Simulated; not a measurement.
Input file for the program: R-B3LYP-D3(BJ)/def2-TZVP on C2H4O2 (SMILES CC(=O)O).

Input for the program:
```yaml
crystal:
  periodic: [false, false, false]
  atoms:
    - {symbol: C, position_ang: [-0.96039581, -0.10484679, 0.03485037]}
    - {symbol: C, position_ang: [0.46902504, 0.33826400, -0.08635832]}
    - {symbol: O, position_ang: [0.84338533, 1.45970916, -0.29360317]}
    - {symbol: O, position_ang: [1.32025746, -0.68373794, 0.08148496]}
    - {symbol: H, position_ang: [-1.60992575, 0.60061317, -0.47384254]}
    - {symbol: H, position_ang: [-1.22470944, -0.12997504, 1.09057473]}
    - {symbol: H, position_ang: [-1.07540958, -1.10446123, -0.37305734]}
    - {symbol: H, position_ang: [2.23777275, -0.37556534, 0.01995128]}
basis:
  gaussian:
    orbitals: def2-TZVP
hamiltonian:
  xc: b3lyp
  dispersion: d3bj
relax: {f_tol: 0.003, max_steps: 120}
scf: {lower_state_search: off}
```

Question: What total energy does the run end on?

Answer: -229.1964 hartree.

Question: How many basis functions does it have, and what does it roughly cost on one machine?

Answer: 148 functions; very roughly 60 core-seconds.
